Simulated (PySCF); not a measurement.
Gas-phase reaction: 4 Ga(CH3)3 + CH4 = 4 GaH(CH3)2 + CH3C(CH3)2CH3

Computed with PySCF and rigid-rotor harmonic-oscillator thermochemistry at 1 bar. † marks an energy on the PBE0/def2-TZVP geometry and frequencies; other levels use their own. 6-31G* has spherical d functions here. All species are closed-shell singlets. B3LYP is the form with VWN-RPA correlation. Ga: all electrons, no relativistic terms. GaH(CH3)2: computed as isolated molecules; such fragments, hydroxides, amides, oligomers or adducts are transient or little studied in the gas.

ωB97M-V/def2-TZVP† gives ΔH°(298 K) = 110 kJ.

Problem. What do B3LYP/def2-TZVP†, B3LYP/6-31G*, PBE0/def2-SVP† give?

Solution. B3LYP/def2-TZVP†: 123 kJ; B3LYP/6-31G*: 100 kJ; PBE0/def2-SVP†: 90 kJ. For scale, ΔH°(298 K) is 110 kJ at this level, 103 kJ at ωB97X-V/def2-TZVP†, and runs from 68 to 133 kJ over the 17 levels computed.
